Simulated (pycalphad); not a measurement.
## Phase fractions of Al-3.28Sn-3.13Zn (at.%)

All values are pycalphad results on the COST 507 light-alloy database (1999) (1 atm), not direct measurements. These are 1990s assessments: newer ones move some temperatures and phases. Phase fractions are per mole of atoms.

```json
[
 {"T (°C)": "647", "liquid": "1.000", "fcc": "-", "bct (Sn)": "-", "hcp (Zn)": "-"},
 {"T (°C)": "607", "liquid": "0.420", "fcc": "0.580", "bct (Sn)": "-", "hcp (Zn)": "-"},
 {"T (°C)": "567", "liquid": "0.128", "fcc": "0.872", "bct (Sn)": "-", "hcp (Zn)": "-"},
 {"T (°C)": "527", "liquid": "0.064", "fcc": "0.936", "bct (Sn)": "-", "hcp (Zn)": "-"},
 {"T (°C)": "487", "liquid": "0.051", "fcc": "0.949", "bct (Sn)": "-", "hcp (Zn)": "-"},
 {"T (°C)": "447", "liquid": "0.045", "fcc": "0.955", "bct (Sn)": "-", "hcp (Zn)": "-"},
 {"T (°C)": "407", "liquid": "0.042", "fcc": "0.958", "bct (Sn)": "-", "hcp (Zn)": "-"},
 {"T (°C)": "367", "liquid": "0.040", "fcc": "0.960", "bct (Sn)": "-", "hcp (Zn)": "-"},
 {"T (°C)": "327", "liquid": "___", "fcc": "___", "bct (Sn)": "-", "hcp (Zn)": "-"},
 {"T (°C)": "287", "liquid": "0.037", "fcc": "0.963", "bct (Sn)": "-", "hcp (Zn)": "-"},
 {"T (°C)": "247", "liquid": "0.037", "fcc": "0.963", "bct (Sn)": "-", "hcp (Zn)": "-"},
 {"T (°C)": "207", "liquid": "-", "fcc": "0.967", "bct (Sn)": "0.033", "hcp (Zn)": "-"},
 {"T (°C)": "167", "liquid": "-", "fcc": "0.967", "bct (Sn)": "0.033", "hcp (Zn)": "-"},
 {"T (°C)": "127", "liquid": "-", "fcc": "___", "bct (Sn)": "0.033", "hcp (Zn)": "___"},
 {"T (°C)": "87", "liquid": "-", "fcc": "0.950", "bct (Sn)": "0.033", "hcp (Zn)": "0.017"}
]
```

Question: Fill in the missing entries.

Answer: 
- 327, liquid: 0.038
- 327, fcc: 0.962
- 127, fcc: 0.961
- 127, hcp (Zn): 0.006
